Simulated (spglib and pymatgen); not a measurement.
**Rb₂P₂Pd in Cmcm**

Space group Cmcm (No. 63); a = 6.6009 Å, b = 14.5573 Å, c = 6.0396 Å, α = β = γ = 90.00°

```tsv
atom	site	symmetry	x	y	z
Rb	4c	m2m	0.0000	0.2124	0.7500
Rb	4c	m2m	0.0000	0.4204	0.2500
P	8g	..m	0.1635	0.1056	0.2500
Pd	4a	2/m..	0.0000	0.0000	0.0000
```

Task: Decompose the zone-centre vibrations into irreducible representations and say which are IR or Raman active.

Result: Point group mmm, 10 atoms in the primitive cell, 30 modes. Γ = 4Ag + 4B1g + B2g + 3B3g + 2Au + 5B1u + 6B2u + 5B3u. Acoustic: B1u + B2u + B3u. IR active: 4B1u + 5B2u + 4B3u. Raman active: 4Ag + 4B1g + B2g + 3B3g. Silent: 2Au. (Labels as in phonopy's character tables, standard setting.)

The structure is the DFT-relaxed one (GGA, GGA+U or r2SCAN) of Materials Project entry mp-1205714. Analysis: spglib and pymatgen, 0.01 Å.
